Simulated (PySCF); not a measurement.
Gas-phase reaction: SnF2 + 2 HCl → SnH2Cl2 + F2

Method: PySCF energies (xtb for GFN2) plus ideal-gas RRHO corrections (1 bar). † marks an energy on the PBE0/def2-TZVP geometry and frequencies; other levels use their own. CCSD(T) freezes the core. All species are closed-shell singlets. B3LYP is the form with VWN-RPA correlation. Sn: scalar-relativistic def2 core potential, no spin-orbit coupling. SnH2Cl2: computed as isolated molecules; such fragments, hydroxides, amides, oligomers or adducts are transient or little studied in the gas. CCSD(T) isn't extrapolated to the basis-set limit; its ΔH°(298 K) is 494.8 kJ in def2-SVP and 519.9 kJ in def2-TZVPP. The harmonic model lacks anharmonicity and excited electronic states, which grow with temperature; levels with a mode under 35 cm⁻¹ are left out. Soft modes under 120 cm⁻¹ make the harmonic entropy rough for SnH2Cl2.

ΔH° and ΔS° at 298 K: B3LYP/def2-TZVP† 545 kJ, -139 J/K; CCSD(T)/def2-SVP† 495 kJ, -139 J/K; GFN2-xTB 536 kJ, -141 J/K; M06-2X/def2-TZVP† 529 kJ, -139 J/K.

Task: With the heat capacities included, give log10 K (1 bar) at 500, 600, 1200, 1400, 2000 K from B3LYP/def2-TZVP†, CCSD(T)/def2-SVP†, GFN2-xTB, M06-2X/def2-TZVP†.

Result: 
```
T (K)  B3LYP/def2-TZVP†  CCSD(T)/def2-SVP†  GFN2-xTB  M06-2X/def2-TZVP†
-----  ----------------  -----------------  --------  -----------------
500               -64.3              -59.0     -63.3              -62.5
600               -54.7              -50.3     -54.0              -53.3
1200              -30.8              -28.6     -30.4              -30.1
1400              -27.4              -25.5     -27.0              -26.8
2000              -21.1              -19.8     -20.8              -20.7
```
